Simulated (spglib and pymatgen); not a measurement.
Film: Ti3O, P-31c (No. 163), a = b = 5.1373 Å, c = 9.4829 Å, α = β = 90.00°, γ = 120.00°.

Substrate: InP, F-43m (No. 216), a = b = c = 5.9039 Å, α = β = γ = 90.00°; face (111).

How well do low-index faces of Ti3O match InP (111)? Give a small common cell within about 3 % in length and 1 % in angle.

Several could match; the one computed here: lattice matching after Zur and McGill, cells up to 250 Å², about 3 % in length and 1 % in angle, strain as put on the film; geometry alone, chemistry at the interface ignored.

```tsv
film face	film meshes	substrate meshes	area (Å²)	side 1 (Å)	side 2 (Å)	angle (°)	strain 1 (%)	strain 2 (%)
(001)	9	13	196.2	15.05	15.05	60.0	-2.3	-2.3
(100)	none	–	–	–	–	–	–	–
(110)	none	–	–	–	–	–	–	–
(012)	none	–	–	–	–	–	–	–
```

InP: Coordinates from mp-20351 of the Materials Project (computed, not measured).

The structure is the DFT-relaxed one (GGA, GGA+U or r2SCAN) of Materials Project entry mp-2591. By spglib and pymatgen, symprec 0.01 Å.
